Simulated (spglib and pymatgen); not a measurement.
Space group P-62m (No. 189); a = 6.2542 Å, b = 6.2542 Å, c = 3.9560 Å, α = 90.00°, β = 90.00°, γ = 120.00°

```csv
atom,site,symmetry,x,y,z
Hf,3g,m2m,0.4128,0.4128,0.5000
Si,2c,-6..,0.3333,0.6667,0.0000
Cu,3f,m2m,0.0000,0.2469,0.0000
Cu,1b,-62m,0.0000,0.0000,0.5000
```

Problem. Generate every atomic position in the conventional cell.

Solution. 9 atoms, in fractional coordinates:

| atom | x | y | z |
|---|---|---|---|
| Hf | 0.0000 | 0.5872 | 0.5000 |
| Hf | 0.4128 | 0.4128 | 0.5000 |
| Hf | 0.5872 | 0.0000 | 0.5000 |
| Si | 0.3333 | 0.6667 | 0.0000 |
| Si | 0.6667 | 0.3333 | 0.0000 |
| Cu | 0.0000 | 0.2469 | 0.0000 |
| Cu | 0.2469 | 0.0000 | 0.0000 |
| Cu | 0.7531 | 0.7531 | 0.0000 |
| Cu | 0.0000 | 0.0000 | 0.5000 |

Coordinates from mp-15987 of the Materials Project (computed, not measured). Analysis: spglib and pymatgen, 0.01 Å.
